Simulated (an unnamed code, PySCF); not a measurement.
Gas-phase reaction (SMILES): OB(O)c1ccccc1 + 12 [H][H] (H2) -> B (BH3) + 6 C (CH4) + 2 O (H2O); energy of full hydrogenation.

Each molecule is optimised on its own at B3LYP-D3(BJ)/def2-TZVP (unnamed code), one conformer each, not searched for the lowest. Correlated levels leave the core frozen unless marked. No spin-orbit coupling. No relativistic terms. CBS(X,Y): correlation extrapolated as X^-3; Hartree-Fock from the larger set. [CCSD(T)-MP2]/basis is that difference in the basis named. Unstable Hartree-Fock reference: OB(O)c1ccccc1. Thermal terms are rigid-rotor harmonic-oscillator values from B3LYP-D3(BJ) frequencies (unnamed code or PySCF) at 298.15 K and 1 atm. 1 Eh = 627.5095 kcal/mol.

```
species        E, RI-MP2/CBS(aug-cc-pVTZ,aug-cc-pVQZ)+[CCSD(T)-MP2]/aug-cc-pVTZ (unnamed code) (Eh)  E, wB97X-V/def2-TZVPD (unnamed code) (Eh)  H - E (Eh)
-------------  ------------------------------------------------------------------------------  -----------------------------------  ----------
OB(O)c1ccccc1                                                                      -407.79655                           -408.30761     0.13358
[H][H] (H2)                                                                          -1.17524                             -1.17238     0.01336
B (BH3)                                                                             -26.55177                            -26.60537     0.03008
C (CH4)                                                                             -40.46129                            -40.51531     0.04840
O (H2O)                                                                             -76.37791                            -76.43464     0.02495
```

Question: Work out ΔE and ΔH at 298.15 K at the first level, then ΔH at the second.

Answer: 
1. ΔE = [(-26.55177) + 6×(-40.46129) + 2×(-76.37791)] - [(-407.79655) + 12×(-1.17524)] = -0.17590 Eh = -110.4 kcal/mol at RI-MP2/CBS(aug-cc-pVTZ,aug-cc-pVQZ)+[CCSD(T)-MP2]/aug-cc-pVTZ.
2. The terms H - E add up to 0.07648 Eh, so ΔH = (-0.17590 + (0.07648))×627.5095 = -62.4 kcal/mol.
3. At wB97X-V/def2-TZVPD the same steps give ΔE = -119.4 and ΔH = -71.4 kcal/mol, a shift of -9.0 from the first level.
4. These values are not checked against measurement here, since the tables used lack a sound gas-phase enthalpy of formation for at least one species.
